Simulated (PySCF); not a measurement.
Gas-phase reaction: SiF2 + 2 Cl = SiCl2F2

Computed with PySCF (xtb for GFN2) and rigid-rotor harmonic-oscillator thermochemistry at 1 bar. † marks an energy on the PBE0/def2-TZVP geometry and frequencies; other levels use their own. Open shells (unrestricted): Cl (multiplicity 2); the rest are closed-shell singlets. GFN2 has no spin-polarisation term. Spin-orbit splitting is ignored; it lowers the true energy and changes the entropy of Cl. B3LYP is the form with VWN-RPA correlation.

PBE0/def2-QZVP† gives ΔH°(298 K) = -746 kJ.

### Question
What do ωB97M-V/def2-TZVP†, B3LYP/def2-TZVP†, GFN2-xTB give?

### Answer
ωB97M-V/def2-TZVP†: -745 kJ; B3LYP/def2-TZVP†: -696 kJ; GFN2-xTB: -664 kJ. For scale, ΔH°(298 K) is -746 kJ at this level, -745 kJ at ωB97M-V/def2-TZVP†, and runs from -851 to -563 kJ over the 20 levels computed.
